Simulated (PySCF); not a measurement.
Gas-phase reaction: 2 WOF4 + O2 ⇌ 2 WO2F2 + 2 F2

Method: PySCF energies plus ideal-gas RRHO corrections (1 bar). † marks an energy on the PBE0/def2-TZVP geometry and frequencies. MP2 and CCSD(T) freeze the core. Open shells (unrestricted): O2 (multiplicity 3); the rest are closed-shell singlets. B3LYP is the form with VWN-RPA correlation. W: scalar-relativistic def2 core potential, no spin-orbit coupling. WO2F2: computed as isolated molecules; such fragments, hydroxides, amides, oligomers or adducts are transient or little studied in the gas. MP2 isn't extrapolated to the basis-set limit. CCSD(T) isn't extrapolated to the basis-set limit. Warning, large T1 diagnostic: WO2F2, WOF4 (CCSD(T)/def2-TZVPP†).

CCSD(T)/def2-TZVPP† gives ΔH°(298 K) = 827 kJ.

Q: What do B3LYP/def2-TZVP†, MP2/def2-SVP†, ωB97M-V/def2-TZVP† give?

A: B3LYP/def2-TZVP†: 849 kJ; MP2/def2-SVP†: 837 kJ; ωB97M-V/def2-TZVP†: 867 kJ. For scale, ΔH°(298 K) is 827 kJ at this level, 867 kJ at ωB97M-V/def2-TZVP†, and runs from 804 to 1057 kJ over the 18 levels computed.
